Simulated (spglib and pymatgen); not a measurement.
Space group R-3m, hexagonal axes (No. 166); a = 3.1988 Å, b = 3.1988 Å, c = 23.2645 Å, α = 90.00°, β = 90.00°, γ = 120.00°

```csv
atom,site,symmetry,x,y,z
Hf,6c,3m,0.0000,0.0000,0.2206
Hf,3a,-3m,0.0000,0.0000,0.0000
N,6c,3m,0.0000,0.0000,0.3881
```

Problem. List all atoms of the conventional cell.

Solution. 15 atoms, in fractional coordinates:

```json
[
 {"atom": "Hf", "x": "0.0000", "y": "0.0000", "z": "0.2206"},
 {"atom": "Hf", "x": "0.0000", "y": "0.0000", "z": "0.7794"},
 {"atom": "Hf", "x": "0.3333", "y": "0.6667", "z": "0.4461"},
 {"atom": "Hf", "x": "0.3333", "y": "0.6667", "z": "0.8873"},
 {"atom": "Hf", "x": "0.6667", "y": "0.3333", "z": "0.1127"},
 {"atom": "Hf", "x": "0.6667", "y": "0.3333", "z": "0.5539"},
 {"atom": "Hf", "x": "0.0000", "y": "0.0000", "z": "0.0000"},
 {"atom": "Hf", "x": "0.3333", "y": "0.6667", "z": "0.6667"},
 {"atom": "Hf", "x": "0.6667", "y": "0.3333", "z": "0.3333"},
 {"atom": "N", "x": "0.0000", "y": "0.0000", "z": "0.3881"},
 {"atom": "N", "x": "0.0000", "y": "0.0000", "z": "0.6119"},
 {"atom": "N", "x": "0.3333", "y": "0.6667", "z": "0.0548"},
 {"atom": "N", "x": "0.3333", "y": "0.6667", "z": "0.2786"},
 {"atom": "N", "x": "0.6667", "y": "0.3333", "z": "0.7214"},
 {"atom": "N", "x": "0.6667", "y": "0.3333", "z": "0.9452"}
]
```

The structure is the DFT-relaxed one (GGA, GGA+U or r2SCAN) of Materials Project entry mp-1224388. Analysis: spglib and pymatgen, 0.01 Å.
